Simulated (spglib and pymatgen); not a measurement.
HfCo$_{3}$B$_{2}$: one structure

A powder of HfCo$_{3}$B$_{2}$ is hexagonal.

Simulated powder pattern, Cu Kα, λ = 1.54184 Å (kinematic, ideal powder, no thermal factors, no anomalous dispersion; the 18 strongest lines at most, above 1 %, up to 2θ = 90°):

```csv
2θ (°),I/Imax (%)
21.53,38
36.97,100
37.76,15
43.88,72
48.75,55
59.24,6.4
61.65,9.5
66.10,4.7
67.66,34
68.17,2.9
74.60,4.6
76.08,14
78.71,25
80.65,13
84.68,2.6
```

Question: Index the lines and give the lattice centring and cell parameters.

Answer: Centring P, a = b = 4.765 Å, c = 3.009 Å, α = β = 90.00°, γ = 120.00°. Lines: 21.53° (1 0 -1 0), 36.97° (1 0 -1 1), 37.76° (1 1 -2 0), 43.88° (2 0 -2 0), 48.75° (1 1 -2 1), 59.24° (2 1 -3 0), 61.65° (0002), 66.10° (1 0 -1 2), 67.66° (2 1 -3 1), 68.17° (3 0 -3 0), 74.60° (1 1 -2 2), 76.08° (3 0 -3 1), 78.71° (2 0 -2 2), 80.65° (2 2 -4 0), 84.68° (3 1 -4 0). The structure behind the pattern has space group P6/mmm (No. 191); the lines alone need not fix it.

Structure: Materials Project mp-7804, relaxed with DFT. (spglib and pymatgen; tolerance 0.01 Å.)
